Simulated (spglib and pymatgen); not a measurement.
Space group P6₃/mmc (No. 194); a = 4.658 Å, b = 4.658 Å, c = 7.558 Å, α = 90.00°, β = 90.00°, γ = 120.00°

```tsv
atom	site	symmetry	x	y	z
Sm	2a	-3m.	0.0000	0.0000	0.0000
Zn	2d	-6m2	0.6667	0.3333	0.2500
In	2c	-6m2	0.3333	0.6667	0.2500
```

All Zn atoms are moved by 0.15 Å along [001], the rest is kept.

Q: What space group results, and how do the sites split?

A: Hexagonal, point group 6mm (order 12, from 24), Pearson symbol hP6. (No energy is implied.) Sites in one of the equivalent settings:

Space group P6₃mc (No. 186); a = b = 4.658 Å, c = 7.558 Å, α = β = 90.00°, γ = 120.00°

```tsv
atom	site	symmetry	x	y	z
Sm	2a	3m.	0.0000	0.0000	0.0000
Zn	2b	3m.	0.6667	0.3333	0.2698
In	2b	3m.	0.3333	0.6667	0.2500
```

Structure: Materials Project mp-981699, relaxed with DFT. (spglib and pymatgen; tolerance 0.01 Å.)
